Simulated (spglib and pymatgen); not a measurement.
Film: DyB2Ru3, P6/mmm (No. 191), a = b = 5.4725 Å, c = 3.0210 Å, α = β = 90.00°, γ = 120.00°.

Substrate: AlN, P6₃mc (No. 186), a = b = 3.1286 Å, c = 5.0170 Å, α = β = 90.00°, γ = 120.00°; face (100).

Q: How well do low-index faces of DyB2Ru3 match AlN (100)? Give a small common cell within about 3 % in length and 1 % in angle.

A: This is not unique; one that fits is lattice matching after Zur and McGill, cells up to 250 Å², about 3 % in length and 1 % in angle, strain as put on the film; geometry alone, chemistry at the interface ignored.

```
film face  film meshes  substrate meshes  area (Å²)  side 1 (Å)  side 2 (Å)  angle (°)  strain 1 (%)  strain 2 (%)
---------  -----------  ----------------  ---------  ----------  ----------  ---------  ------------  ------------
(001)             none                 –          –           –           –          –             –             –
(100)               13                14      219.7        6.26       35.12       90.0          +0.1          +2.1
(110)                4                 7      109.9        5.91       18.58       89.3          -2.1          -2.0
(101)                4                 8      125.6        6.26       20.31       81.1          +0.1          +2.1
```

AlN: Structure: Materials Project mp-661, relaxed with DFT.

Structure: Materials Project mp-3092, relaxed with DFT. (spglib and pymatgen; tolerance 0.01 Å.)
